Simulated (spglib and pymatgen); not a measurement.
Simulated powder pattern, Cu Kα1, λ = 1.54056 Å (kinematic, ideal powder, no thermal factors, no anomalous dispersion; the 14 strongest lines at most, above 1 %, up to 2θ = 90°):

```
2θ (°)  I/Imax (%)
------  ----------
28.56          9.6
32.25           23
34.24           17
36.00           33
41.89           30
42.12           11
42.64          100
45.06           22
46.58           12
58.97          6.7
62.37          6.9
65.28          8.1
69.29           22
76.34           18
```

Which structure gives this pattern?
A. PrMg2Cu9, P6₃/mmc (No. 194), a = b = 5.0191 Å, c = 16.0343 Å, α = β = 90.00°, γ = 120.00°
B. Pr3MgNi14, R3m, hexagonal axes (No. 160), a = b = 4.9855 Å, c = 36.1880 Å, α = β = 90.00°, γ = 120.00°
C. Pr12Ni6Pb, Im-3 (No. 204), a = b = c = 10.1436 Å, α = β = γ = 90.00°
D. Pr4MgIr, F-43m (No. 216), a = b = c = 14.2698 Å, α = β = γ = 90.00°

B, Pr3MgNi14, R3m, hexagonal axes (No. 160), a = b = 4.9855 Å, c = 36.1880 Å, α = β = 90.00°, γ = 120.00°

Other candidates: Pr4MgIr, DFT-relaxed, Materials Project mp-1209720; PrMg2Cu9, DFT-relaxed, Materials Project mp-13220; Pr12Ni6Pb, DFT-relaxed, Materials Project mp-1210858.

Structure: Materials Project mp-1219896, relaxed with DFT. By spglib and pymatgen, symprec 0.01 Å.
